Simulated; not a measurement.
## Habitual settings against a tight run: Y₄SiS₃ (P1, 8 atoms in the cell)

Self-consistent single point.

```xyz
8
Lattice="-2.8055 2.8055 5.6366 2.8055 -2.8055 5.6366 2.8055 2.8055 -5.6366" Properties=species:S:1:pos:R:3 pbc="T T T"
Y      0.0558    -0.0057     8.4789
Y     -0.0094    -0.0503     2.8321
Y      2.8126     0.0292    -0.0106
Y      0.0052     2.8126    -0.0231
Si     0.0361    -0.0555    -0.0427
S     -0.0537     0.0076     5.6839
S      2.8195     0.0081     2.8074
S     -0.0551     2.8650     2.8204
```

Method of the run: PBEsol, default PAW files made with PBE (plane waves).

Base settings: basis.ecutwfc = 420 eV; kpoints.mp_grid.grid = 4 4 5; hamiltonian.xc = pbesol; hamiltonian.pseudopotentials = {kind: paw} (the program's default PAW files); scf.occupations.method = gaussian; scf.occupations.width = 0.2 eV.

Tight run (finer mesh or higher cutoff; not a proven limit): basis.ecutwfc: 420 eV → 590 eV; kpoints.mp_grid.grid: 4 4 5 → 6 6 7; scf.convergence.dr2_threshold: default (1e-07 eV) → 1e-09 eV. It gave Fermi level (on the code's own zero) 10.84 eV; pressure -3.02 GPa; largest force (vector length) 0.811 eV/Å.

Quick runs, as changes from the base:
- A: the base itself
- B: basis.ecutwfc: 420 eV → 210 eV; kpoints.mp_grid.grid: 4 4 5 → 2 2 2; hamiltonian.xc: pbesol → lda [LDA (PW92)]
- C: basis.ecutwfc: 420 eV → 335 eV; kpoints.mp_grid.grid: 4 4 5 → 2 2 2; hamiltonian.xc: pbesol → lda; scf.occupations.method: gaussian → methfessel_paxton; scf.occupations.width: 0.2 eV → 0.5 eV; kpoints.mp_grid.shift: default → 0.5 0.5 0.5; scf.convergence.dr2_threshold: default (1e-07 eV) → 0.0001 eV [LDA (PW92)]
- D: basis.ecutwfc: 420 eV → 335 eV; kpoints.mp_grid.grid: 4 4 5 → 6 6 6; scf.convergence.dr2_threshold: default (1e-07 eV) → 0.0001 eV
- E: basis.ecutwfc: 420 eV → 295 eV; kpoints.mp_grid.grid: 4 4 5 → 4 4 4; scf.convergence.dr2_threshold: default (1e-07 eV) → 0.001 eV
- F: basis.ecutwfc: 420 eV → 250 eV; kpoints.mp_grid.grid: 4 4 5 → 3 3 3

Energies are extrapolated to zero smearing width, which holds to low order in the width alone.

Dashes: energy of B, C, another energy zero.

† marks runs with another functional, U, potentials or spin treatment: their distance from the tight run is not a convergence error alone.

The count of work is k-points × plane waves × bands × iterations; it is no time. 

Pressures in the table are the program's without its Pulay estimate, at a fixed set of plane waves; the tight run's value above holds the estimate.

The starting cell comes from a database of computed structures (which also holds hypothetical and non-ambient phases and stackings), without a prior relaxation at this level. Its atoms were displaced at random from the sites of space group no. 139. In the base run, with a pressure of about -3 GPa the cell is away from its equilibrium volume at this level.

```tsv
run	energy less tight (meV/atom)	pressure less tight (GPa)	largest miss in a force vector (eV/Å)	count of work / tight
A	3.0	0.01	0.044	0.15
B†	–	-14.20	0.628	0.012
C†	–	-3.09	0.254	0.0090
D	2.3	-0.19	0.009	0.28
E	24.8	-0.60	0.046	0.076
F	98.3	-3.19	0.163	0.023
```

Among the runs at the tight run's level, the energy misses run from 2.3 to 98.3 meV/atom.

Keys are those of the program.
